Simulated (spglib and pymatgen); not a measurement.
Total pair distribution g(r) of the ideal crystal, all pairs weighted alike, broadened by a Gaussian of σ = 0.08 Å:

```csv
r (Å),g(r)
1.6,0.00
1.7,0.03
1.8,0.60
1.9,2.61
2.0,2.58
2.1,0.62
2.2,0.04
2.3,0.00
2.4,0.00
2.5,0.05
2.6,0.86
2.7,3.03
2.8,2.54
2.9,1.94
3.0,2.07
3.1,0.57
3.2,0.10
3.3,0.55
3.4,1.13
3.5,1.07
3.6,0.47
3.7,0.29
3.8,1.24
3.9,1.46
4.0,0.46
4.1,0.14
4.2,0.60
4.3,1.58
4.4,1.16
4.5,0.59
4.6,1.10
4.7,1.92
4.8,2.37
4.9,1.89
5.0,0.81
5.1,0.30
5.2,0.26
5.3,0.47
5.4,0.88
5.5,1.10
5.6,0.56
5.7,0.63
5.8,0.93
5.9,1.02
6.0,1.72
```

Question: Pick the candidate that matches the pair distribution.
A. CuRhO2, R-3m, hexagonal axes (No. 166), a = b = 3.0859 Å, c = 17.0653 Å, α = β = 90.00°, γ = 120.00°
B. CaRhO3, Cmcm (No. 63), a = 3.1131 Å, b = 9.8019 Å, c = 7.2976 Å, α = β = γ = 90.00°
C. Rh(OF3)2, P-1 (No. 2), a = 4.9253 Å, b = 5.1903 Å, c = 5.2389 Å, α = 92.16°, β = 99.80°, γ = 102.52°
D. K2Rh2O5, P4/mmm (No. 123), a = b = 3.8582 Å, c = 8.4406 Å, α = β = γ = 90.00°

Answer: D, K2Rh2O5, P4/mmm (No. 123), a = b = 3.8582 Å, c = 8.4406 Å, α = β = γ = 90.00°

Other candidates: CuRhO2, DFT-relaxed, Materials Project mp-14116; Rh(OF3)2, DFT-relaxed, Materials Project mp-19790; CaRhO3, DFT-relaxed, Materials Project mp-1078659.

Coordinates from mp-867920 of the Materials Project (computed, not measured). Worked out with spglib and pymatgen to 0.01 Å.
